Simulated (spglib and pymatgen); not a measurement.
Data:

```
ErSF
1.0
    3.72002     0.00000     0.00000
    0.00000     3.72002     0.00000
    0.00000     0.00000     6.76998
Er S F
2 2 2
Direct
  0.00000   0.50000   0.77310
  0.50000   0.00000   0.22690
  0.50000   0.00000   0.64456
  0.00000   0.50000   0.35544
  0.50000   0.50000   0.00000
  0.00000   0.00000   0.00000
```

Task: What is the symmetry of this crystal? Give space group, standard cell and sites.

Result: Tetragonal, point group 4/mmm, Pearson symbol tP6; the primitive cell holds 6 atoms. Sites, in one of the equivalent choices of origin:

Space group P4/nmm, origin choice 1 (No. 129); a = b = 3.7200 Å, c = 6.7700 Å, α = β = γ = 90.00°

```tsv
atom	site	symmetry	x	y	z
Er	2c	4mm	0.5000	0.0000	0.2269
S	2c	4mm	0.0000	0.5000	0.3554
F	2a	-4m2	0.0000	0.0000	0.0000
```

The structure is the DFT-relaxed one (GGA, GGA+U or r2SCAN) of Materials Project entry mp-10932. By spglib and pymatgen, symprec 0.01 Å.
